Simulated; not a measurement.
Related cells compared by their volume per atom.

Cell A: H4BrN (P-43m), 6 atoms in the cell; this is a cell whose start was taken from, or built on, an entry of a structure database, and that this text hasn't matched to a measured one, k-point mesh 8×8×8 on the run's own vectors.
```xyz
6
Lattice="3.9905 0.0000 0.0000 0.0000 3.9905 0.0000 0.0000 0.0000 3.9905" Properties=species:S:1:pos:R:3 pbc="T T T"
H      0.6013     0.6013     3.3892
H      0.6013     3.3892     0.6013
H      3.3892     3.3892     3.3892
H      3.3892     0.6013     0.6013
Br     1.9953     1.9953     1.9953
N      0.0000     0.0000     0.0000
```

Cell B: H4BrN (P4/nmm), 12 atoms in the cell; this is a cell whose start was taken from, or built on, an entry of a structure database, and that this text hasn't matched to a measured one, k-point mesh 8×6×6 on the run's own vectors.
```yaml
crystal:
  lattice:
    - [0.00000, 0.00000, 4.10816]
    - [5.69748, 0.00000, 0.00000]
    - [0.00000, 5.69748, 0.00000]
  atoms:
    - { symbol: H, position: [0.85405, 0.00000, 0.85019] }
    - { symbol: H, position: [0.85405, 0.64981, 0.50000] }
    - { symbol: H, position: [0.85405, 0.00000, 0.14981] }
    - { symbol: H, position: [0.85405, 0.35019, 0.50000] }
    - { symbol: H, position: [0.14595, 0.50000, 0.64981] }
    - { symbol: H, position: [0.14595, 0.14981, 0.00000] }
    - { symbol: H, position: [0.14595, 0.50000, 0.35019] }
    - { symbol: H, position: [0.14595, 0.85019, 0.00000] }
    - { symbol: Br, position: [0.55390, 0.00000, 0.50000] }
    - { symbol: Br, position: [0.44610, 0.50000, 0.00000] }
    - { symbol: N, position: [0.00000, 0.00000, 0.00000] }
    - { symbol: N, position: [0.00000, 0.50000, 0.50000] }
```

Plane-wave PAW calculations with the program, its default PAW set. Each column's cells are at rest at that level. Cells are local rest points, mostly with their start's symmetry. The meshes named are those of the closing points.

Values (Å³):

```
system  PBE+D3(BJ)  r2SCAN+D4 (own geometry)
------  ----------  ------------------------
A            10.59                     10.68
B            11.11                     10.95
```

With PBE+D3(BJ) the value of B exceeds that of A by 0.52 Å³. With r2SCAN+D4 (own geometry) the value of B exceeds that of A by 0.27 Å³.
